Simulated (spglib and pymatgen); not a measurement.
**Ag3P3O10 in C2/m**

Space group C2/m (No. 12); a = 11.591 Å, b = 10.726 Å, c = 9.237 Å, α = γ = 90.00°, β = 125.51°

| atom | site | symmetry | x | y | z |
|---|---|---|---|---|---|
| Ag | 8j | 1 | 0.1660 | 0.1609 | 0.0505 |
| Ag | 4h | 2 | 0.5000 | 0.3263 | 0.5000 |
| P | 8j | 1 | 0.0763 | 0.3614 | 0.2641 |
| P | 4i | m | 0.2154 | 0.0000 | 0.4191 |
| O | 4i | m | 0.0140 | 0.5000 | 0.1938 |
| O | 8j | 1 | 0.3218 | 0.1174 | 0.5212 |
| O | 8j | 1 | 0.1631 | 0.3212 | 0.1996 |
| O | 8j | 1 | 0.4563 | 0.2209 | 0.2297 |
| O | 4i | m | 0.1781 | 0.0000 | 0.2334 |
| O | 4i | m | 0.1012 | 0.0000 | 0.4481 |
| O | 4i | m | 0.3226 | 0.5000 | 0.0594 |

Problem. Decompose the zone-centre vibrations into irreducible representations and say which are IR or Raman active.

Solution. Point group 2/m, 32 atoms in the primitive cell, 96 modes. Γ = 26Ag + 22Bg + 21Au + 27Bu. Acoustic: Au + 2Bu. IR active: 20Au + 25Bu. Raman active: 26Ag + 22Bg. Silent: none. (Labels as in phonopy's character tables, standard setting.)

Problem. Which tensor components does the point group allow?

Solution. 
| Quantity | Result |
|---|---|
| Point group | 2/m |
| Centre of inversion | yes |
| Chiral (Sohncke) group | no |
| Spontaneous polarisation | forbidden |
| Dielectric tensor | 4 independent; non-zero ε11, ε22, ε33, ε13 |
| Piezoelectric tensor | all zero |
| Elastic tensor | 13 independent; non-zero C11, C12, C13, C15, C22, C23, C25, C33, C35, C44, C46, C55, C66 |

(Cartesian frame: b along y, a along x; Voigt indices.)

Structure: Materials Project mp-1199654, relaxed with DFT. By spglib and pymatgen, symprec 0.01 Å.
